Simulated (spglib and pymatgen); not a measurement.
Space group C2/m (No. 12); a = 18.515 Å, b = 3.933 Å, c = 8.753 Å, α = γ = 90.00°, β = 103.67°

```
atom  site  symmetry       x       y       z
----  ----  --------  ------  ------  ------
Er      4i         m  0.0004  0.0000  0.8039
Er      4i         m  0.1335  0.5000  0.0675
I       4i         m  0.1679  0.0000  0.3465
I       4i         m  0.1746  0.0000  0.8247
I       2d       2/m  0.0000  0.5000  0.5000
```

Q: What layers does a cut along (010) meet, and what is the surface unit cell?

A: Surface mesh 8.753 Å × 18.515 Å, angle 103.7°, area 157.47 Å². The stacking repeats (up to a lateral shift) every 1.966 Å. Layers (atoms within 0.1 Å grouped), per mesh:

```
layer  height (Å)   atoms  gap to next (Å)
-----  ----------  ------  ---------------
1            0.00  Er4 I5             1.97
```

Structure: Materials Project mp-541637, relaxed with DFT. Worked out with spglib and pymatgen to 0.01 Å.
